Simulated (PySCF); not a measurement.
Gas-phase reaction: 4 (CH3)2SiCl2 + CCl → 3 CH3SiCl3 + 2 C3H6 (cyclic) + SiH3

Method: PySCF energies plus ideal-gas RRHO corrections (1 bar). † marks an energy on the PBE0/def2-TZVP geometry and frequencies; other levels use their own. CCSD(T) freezes the core. Open shells (unrestricted): CCl (multiplicity 2, electronic degeneracy 4), SiH3 (multiplicity 2); the rest are closed-shell singlets. Spin-orbit splitting is ignored; it lowers the true energy and changes the entropy of CCl. CCSD(T) isn't extrapolated to the basis-set limit. The harmonic model lacks anharmonicity and excited electronic states, which grow with temperature; levels with a mode under 35 cm⁻¹ are left out. Internal rotation in (CH3)2SiCl2, CH3SiCl3 is treated as a harmonic vibration of one conformer, which makes the entropy rough.

```json
[
 {"level": "CCSD(T)/def2-SVP†", "ΔE electronic, kJ": "-31", "ΔH°(298 K), kJ": "-36", "ΔS°(298 K), J/K": "77", "ΔG°(2000 K), kJ": "-128"},
 {"level": "M06-2X/def2-TZVP†", "ΔE electronic, kJ": "-7", "ΔH°(298 K), kJ": "-12", "ΔS°(298 K), J/K": "77", "ΔG°(2000 K), kJ": "-104"},
 {"level": "PBE/def2-SVP", "ΔE electronic, kJ": "-40", "ΔH°(298 K), kJ": "-48", "ΔS°(298 K), J/K": "76", "ΔG°(2000 K), kJ": "-141"},
 {"level": "PBE0/def2-QZVP†", "ΔE electronic, kJ": "-4", "ΔH°(298 K), kJ": "-9", "ΔS°(298 K), J/K": "77", "ΔG°(2000 K), kJ": "-101"},
 {"level": "PBE0/def2-SVP†", "ΔE electronic, kJ": "-40", "ΔH°(298 K), kJ": "-45", "ΔS°(298 K), J/K": "77", "ΔG°(2000 K), kJ": "-136"},
 {"level": "PBE0/def2-TZVP", "ΔE electronic, kJ": "-8", "ΔH°(298 K), kJ": "-13", "ΔS°(298 K), J/K": "77", "ΔG°(2000 K), kJ": "-105"},
 {"level": "ωB97M-V/def2-TZVP†", "ΔE electronic, kJ": "29", "ΔH°(298 K), kJ": "24", "ΔS°(298 K), J/K": "77", "ΔG°(2000 K), kJ": "-68"},
 {"level": "ωB97X-V/def2-TZVP†", "ΔE electronic, kJ": "18", "ΔH°(298 K), kJ": "12", "ΔS°(298 K), J/K": "77", "ΔG°(2000 K), kJ": "-79"}
]
```
ΔH° is lowest at PBE/def2-SVP and highest at ωB97M-V/def2-TZVP†. No reference value is set beside these.
